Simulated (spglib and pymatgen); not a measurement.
# BaCa2I6: a form to analyse

```cif
data_BaCa2I6
_chemical_formula_sum 'Ba1 Ca2 I6'
_space_group_name_H-M_alt 'P 1'
_space_group_IT_number 1
_cell_length_a 8.03784
_cell_length_b 8.03784
_cell_length_c 7.64081
_cell_angle_alpha 90.000
_cell_angle_beta 90.000
_cell_angle_gamma 120.000
loop_
_space_group_symop_operation_xyz
  'x, y, z'
loop_
_atom_site_label
_atom_site_type_symbol
_atom_site_fract_x
_atom_site_fract_y
_atom_site_fract_z
_atom_site_occupancy
Ba1 Ba 0.00000 0.00000 0.00000 1
Ca1 Ca 0.33333 0.66667 0.50000 1
Ca2 Ca 0.66667 0.33333 0.50000 1
I1 I 0.00000 0.64657 0.73255 1
I2 I 0.00000 0.35343 0.26745 1
I3 I 0.35343 0.35343 0.73255 1
I4 I 0.64657 0.64657 0.26745 1
I5 I 0.64657 0.00000 0.73255 1
I6 I 0.35343 0.00000 0.26745 1
```

### Question
Find the space group, the conventional cell and the occupied Wyckoff positions.

### Answer
Trigonal, point group -3m, Pearson symbol hP9; the primitive cell holds 9 atoms. Sites, in one of the equivalent choices of origin:

Space group P-31m (No. 162); a = b = 8.0378 Å, c = 7.6408 Å, α = β = 90.00°, γ = 120.00°

| atom | site | symmetry | x | y | z |
|---|---|---|---|---|---|
| Ba | 1a | -3.m | 0.0000 | 0.0000 | 0.0000 |
| Ca | 2d | 3.2 | 0.3333 | 0.6667 | 0.5000 |
| I | 6k | ..m | 0.3534 | 0.3534 | 0.7326 |

The structure is the DFT-relaxed one (GGA, GGA+U or r2SCAN) of Materials Project entry mp-757074. By spglib and pymatgen, symprec 0.01 Å.
